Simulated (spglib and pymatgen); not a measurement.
## V$_{3}$Pt: a form to analyse

Space group Pm-3n (No. 223); a = b = c = 4.788 Å, α = β = γ = 90.00°

```csv
atom,site,symmetry,x,y,z
V,6d,-4m.2,0.0000,0.2500,0.5000
Pt,2a,m-3.,0.0000,0.0000,0.0000
```

Question: Which lines does a powder of this crystal give with Cu Kα radiation (λ = 1.54184 Å)?

Answer: Simulated powder pattern, Cu Kα, λ = 1.54184 Å (kinematic, ideal powder, no thermal factors, no anomalous dispersion; the 30 strongest lines at most, above 1 %, up to 2θ = 90°):

| 2θ (°) | I/Imax (%) | hkl |
|---|---|---|
| 26.32 | 78 | (110) |
| 37.57 | 46 | (200) |
| 42.20 | 21 | (210) |
| 46.46 | 100 | (211) |
| 54.18 | 12 | (220) |
| 61.21 | 17 | (310) |
| 70.97 | 3.8 | (320) |
| 74.09 | 50 | (321) |
| 80.19 | 9.4 | (400) |
| 86.17 | 11 | (411)+(330) |

Coordinates from mp-2211 of the Materials Project (computed, not measured). Worked out with spglib and pymatgen to 0.01 Å.
